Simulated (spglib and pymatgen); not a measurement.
# Ba(NiAs)2: a form to analyse

```
Ba(NiAs)2
1.0
    6.22218    -2.06661     0.00000
    6.22218     2.06661     0.00000
   -1.34263     0.00000     3.92757
Ba Ni As
1 2 2
Direct
  0.00000   0.00000   0.00000
  0.24929   0.24929   0.77874
  0.75071   0.75071   0.22126
  0.65783   0.65783   0.63794
  0.34217   0.34217   0.36206
```

Task: Compute the reciprocal basis b1, b2, b3 (a_i·b_j = 2π δ_ij).

Result: rows in 1/Å:
```
 0.5049  -1.5202   0.1726
 0.5049   1.5202   0.1726
 0.0000   0.0000   1.5998
```

Zone volume 2.456 Å⁻³.

Task: How many irreducible k-points remain of a Γ-centred 10×10×8 mesh, with time reversal?

Result: 227 of 800.

Structure: Materials Project mp-1070400, relaxed with DFT. Analysis: spglib and pymatgen, 0.01 Å.
